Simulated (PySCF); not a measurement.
Gas-phase reaction: 2 SnH2 + 5 C4H8 (isobutene) → 2 Sn(CH3)4 + 4 C3H5 (allyl)

Computed with PySCF and rigid-rotor harmonic-oscillator thermochemistry at 1 bar. S°(298 K) at PBE0/def2-TZVP differs from the NASA 1993 table for C3H5 (allyl) (-17 J/mol/K); whether the harmonic model or the table's entry is off was not settled. † marks an energy on the PBE0/def2-TZVP geometry and frequencies; other levels use their own. MP2 freezes the core. Open shells (unrestricted): C3H5 (allyl) (multiplicity 2); the rest are closed-shell singlets. Sn: scalar-relativistic def2 core potential, no spin-orbit coupling. SnH2: computed as isolated molecules; such fragments, hydroxides, amides, oligomers or adducts are transient or little studied in the gas. MP2 isn't extrapolated to the basis-set limit; its ΔH°(298 K) is 406.3 kJ in def2-SVP and 313.7 kJ in def2-TZVPP. The harmonic model lacks anharmonicity and excited electronic states, which grow with temperature; levels with a mode under 35 cm⁻¹ are left out. Internal rotation in C4H8 (isobutene), Sn(CH3)4 is treated as a harmonic vibration of one conformer, which makes the entropy rough. Warning, spin contamination: C3H5 (allyl) (MP2/def2-SVP†).

```csv
level,"ΔE electronic, kJ","ΔH°(298 K), kJ","ΔS°(298 K), J/K","ΔG°(600 K), kJ"
M06-2X/def2-TZVP†,250,242,-55,267
MP2/def2-SVP†,414,406,-55,431
PBE/def2-SVP,314,311,-46,331
PBE/def2-TZVP†,246,238,-55,263
PBE0/def2-SVP†,291,283,-55,308
r2SCAN/def2-TZVP†,157,149,-55,174
ωB97M-V/def2-TZVP†,261,253,-55,278
```
ΔH° is lowest at r2SCAN/def2-TZVP† and highest at MP2/def2-SVP†. No reference value is set beside these.
